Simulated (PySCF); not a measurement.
Ligand exchange on a metal centre used in film growth or etching (Ta F-CH3). All species are isolated molecules in the gas phase.

The numbers are results of TPSSh-D3(BJ)/def2-TZVP // PBE-D3(BJ)/def2-SVP (PySCF), not measurements. All candidates: neutral, multiplicity 1. 

```yaml
dipole_moment: 1.32 D
HOMO–LUMO gap: 4.50 eV
HOMO: -6.50 eV
```

Problem. Name which member has these values.
A. [Ta(F)2(CH3)3]
B. [Ta(F)4(CH3)]
C. [Ta(F)5]
D. [Ta(CH3)5]

Solution. D, [Ta(CH3)5]. The others give [Ta(F)2(CH3)3]: 0.86 D, 4.72 eV, -7.18 eV; [Ta(F)5]: 0.00 D, 7.94 eV, -11.12 eV; [Ta(F)4(CH3)]: 1.84 D, 5.97 eV, -8.95 eV
